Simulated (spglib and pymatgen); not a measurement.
# CuAs₂: a form to analyse

```
CuAs2
1.0
    4.80597     0.00000     0.00000
    0.00000     5.96061     0.00000
    0.00000     0.00000     3.82072
Cu As
2 4
Direct
  0.50000   0.50000   0.50000
  0.00000   0.00000   0.00000
  0.29403   0.87462   0.50000
  0.70597   0.12538   0.50000
  0.79403   0.62538   0.00000
  0.20597   0.37462   0.00000
```

Q: Compute the reciprocal basis b1, b2, b3 (a_i·b_j = 2π δ_ij).

A: rows in 1/Å:
```
1.3074  0.0000  0.0000
0.0000  1.0541  0.0000
0.0000  0.0000  1.6445
```

Zone volume 2.266 Å⁻³.

Q: How many irreducible k-points remain of a Γ-centred 7×6×9 mesh, with time reversal?

A: 80 of 378.

Structure: Materials Project mp-21859, relaxed with DFT. Analysis: spglib and pymatgen, 0.01 Å.
